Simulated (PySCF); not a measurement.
Gas-phase reaction: 4 HPO2 + 2 PO2 → P2 + 4 HPO3

Energies from PySCF (xtb for GFN2), thermal terms from the rigid-rotor harmonic-oscillator model, ideal gas at 1 bar. † marks an energy on the PBE0/def2-TZVP geometry and frequencies; other levels use their own. MP2 and CCSD(T) freeze the core. 6-31G* has spherical d functions here. Open shells (unrestricted): PO2 (multiplicity 2); the rest are closed-shell singlets. GFN2 has no spin-polarisation term. B3LYP is the form with VWN-RPA correlation. HPO2, HPO3: computed as isolated molecules; such fragments, hydroxides, amides, oligomers or adducts are transient or little studied in the gas. MP2 isn't extrapolated to the basis-set limit; its ΔH°(298 K) is -215.9 kJ in def2-SVP and -273.7 kJ in def2-TZVPP. CCSD(T) isn't extrapolated to the basis-set limit; its ΔH°(298 K) is -174.8 kJ in def2-SVP and -236.5 kJ in def2-TZVPP. The harmonic model lacks anharmonicity and excited electronic states, which grow with temperature; levels with a mode under 35 cm⁻¹ are left out. Internal rotation in HPO2, HPO3 is treated as a harmonic vibration of one conformer, which makes the entropy rough.

| level | ΔE electronic, kJ | ΔH°(298 K), kJ | ΔS°(298 K), J/K | ΔG°(2500 K), kJ |
|---|---|---|---|---|
| B3LYP/6-31G* | -147 | -126 | -217 | 387 |
| BLYP/def2-TZVP† | -131 | -108 | -220 | 415 |
| CCSD(T)/def2-SVP† | -198 | -175 | -220 | 349 |
| GFN2-xTB | -63 | -48 | -210 | 434 |
| HF/def2-TZVP† | -262 | -239 | -220 | 285 |
| M06-2X/def2-TZVP† | -262 | -239 | -220 | 284 |
| MP2/def2-SVP† | -239 | -216 | -220 | 308 |
| PBE/def2-SVP | -166 | -145 | -217 | 364 |
| r2SCAN/def2-TZVP† | -264 | -241 | -220 | 282 |
| LDA/def2-TZVP† | -278 | -255 | -220 | 269 |
| ωB97M-V/def2-TZVP† | -224 | -202 | -220 | 322 |
ΔH° is lowest at LDA/def2-TZVP† and highest at GFN2-xTB. No reference value is set beside these.
